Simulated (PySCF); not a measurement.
Gas-phase reaction: 2 TiCl3NH2 + 2 Cl → TiCl4.NH3 + NH + TiCl4

Energies from PySCF, thermal terms from the rigid-rotor harmonic-oscillator model, ideal gas at 1 bar. † marks an energy on the PBE0/def2-TZVP geometry and frequencies; other levels use their own. MP2 freezes the core. Open shells (unrestricted): Cl (multiplicity 2, electronic degeneracy 6), NH (multiplicity 3); the rest are closed-shell singlets. Spin-orbit splitting is ignored; it lowers the true energy and changes the entropy of Cl. Adducts (TiCl4.NH3) have no counterpoise correction, and HF, PBE, BLYP, B3LYP and PBE0 lack dispersion. TiCl3NH2, TiCl4.NH3: computed as isolated molecules; such fragments, hydroxides, amides, oligomers or adducts are transient or little studied in the gas. MP2 isn't extrapolated to the basis-set limit; its ΔH°(298 K) is -210.1 kJ in def2-SVP and -221.9 kJ in def2-TZVPP. The harmonic model lacks anharmonicity and excited electronic states, which grow with temperature; levels with a mode under 35 cm⁻¹ are left out. Soft modes under 120 cm⁻¹ make the harmonic entropy rough for TiCl3NH2, TiCl4.NH3, TiCl4.

```csv
level,"ΔE electronic, kJ","ΔH°(298 K), kJ","ΔS°(298 K), J/K","ΔG°(1200 K), kJ"
M06-2X/def2-TZVP†,-206,-206,-172,6
MP2/def2-TZVPP†,-222,-222,-172,-10
PBE/def2-SVP,-212,-212,-168,-6
PBE/def2-TZVP†,-209,-209,-172,3
ωB97X-V/def2-TZVP†,-197,-197,-172,15
```
ΔH° is lowest at MP2/def2-TZVPP† and highest at ωB97X-V/def2-TZVP†. No reference value is set beside these.
